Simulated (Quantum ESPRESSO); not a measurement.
Field gradients of Rb2LiScCl6 from PBE PAW (JTH datasets; density from pw.x of a modified build of Quantum ESPRESSO, gradients reconstructed from it by a script). The input of pw.x:

```
&CONTROL
  calculation = 'scf'
  prefix = 'x'
  pseudo_dir = './pseudo'
  outdir = './out'
  tprnfor = .true.
/
&SYSTEM
  ibrav = 0
  nat = 10
  ntyp = 4
  ecutwfc = 50
  ecutrho = 200
  occupations = 'fixed'
  nbnd = 41
/
&ELECTRONS
  conv_thr = 1e-11
/
ATOMIC_SPECIES
Rb 85.468 Rb.GGA_PBE-JTH.UPF
Li 6.940 Li.GGA_PBE-JTH.UPF
Sc 44.956 Sc.GGA_PBE-JTH.UPF
Cl 35.450 Cl.GGA_PBE-JTH.UPF
CELL_PARAMETERS angstrom
    0.000000000000     5.116180000000     5.116180000000
    5.116180000000     0.000000000000     5.116180000000
    5.116180000000     5.116180000000     0.000000000000
ATOMIC_POSITIONS crystal
Rb     0.750000000000     0.750000000000     0.750000000000
Rb     0.250000000000     0.250000000000     0.250000000000
Li     0.500000000000     0.500000000000     0.500000000000
Sc     0.000000000000     0.000000000000     0.000000000000
Cl     0.755360000000     0.244640000000     0.244640000000
Cl     0.244640000000     0.755360000000     0.755360000000
Cl     0.244640000000     0.755360000000     0.244640000000
Cl     0.755360000000     0.244640000000     0.755360000000
Cl     0.244640000000     0.244640000000     0.755360000000
Cl     0.755360000000     0.755360000000     0.244640000000
K_POINTS automatic
4 4 4 0 0 0
```
The geometry is a computed Materials Project entry, not a measured one. It is Rb2LiScCl6 in Fm-3m; whether this form has been observed was not checked. Stability against distortions was not tested. The run has no spin polarisation.

Vzz is the sum of three terms, each taken along its main axis: the smooth valence density, the ions (nucleus and frozen core) with the augmentation charges of all other spheres, and the all-electron minus smooth density in the atom's own sphere. The split hangs on the datasets.  Cores are frozen. Against all-electron runs on small test molecules, this scheme's |Vzz| missed by −3 to −9 % on Cl.

| site | smooth valence density | ions and other spheres | own sphere | Vzz (a.u.) |
|---|---|---|---|---|
| Cl (atoms 5, 6, 7, 8, 9, 10) | -0.097 | 0.137 | ? | ? |

Task: Fill in the missing entries.

Result: 
- Cl (atoms 5, 6, 7, 8, 9, 10), own sphere: 0.621
- Cl (atoms 5, 6, 7, 8, 9, 10), Vzz (a.u.): 0.661
